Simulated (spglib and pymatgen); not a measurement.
## Er5CuPb3 in P6₃/mcm

Space group P6₃/mcm (No. 193); a = b = 9.0318 Å, c = 6.6119 Å, α = β = 90.00°, γ = 120.00°

```
atom  site  symmetry       x       y       z
----  ----  --------  ------  ------  ------
Er      6g       m2m  0.2506  0.2506  0.7500
Er      4d       3.2  0.3333  0.6667  0.0000
Cu      2b      -3.m  0.0000  0.0000  0.0000
Pb      6g       m2m  0.3906  0.3906  0.2500
```

### Question
Describe the stacking of atomic layers parallel to (100) and the surface mesh of an ideal cut.

### Answer
Surface mesh 6.612 Å × 9.032 Å, angle 90.0°, area 59.72 Å². The stacking repeats (up to a lateral shift) every 7.822 Å. Layers (atoms within 0.1 Å grouped), per mesh:

```tsv
layer	height (Å)	atoms	gap to next (Å)
1	0.00	Er2	0.65
2	0.65	Er2	0.45
3	1.10	Pb2	1.71
4	2.81	Pb2	0.45
5	3.25	Er2	0.65
6	3.90	Er2	1.96
7	5.86	Er2 Pb2 Cu2	1.96
```

The structure is the DFT-relaxed one (GGA, GGA+U or r2SCAN) of Materials Project entry mp-1213285. Worked out with spglib and pymatgen to 0.01 Å.
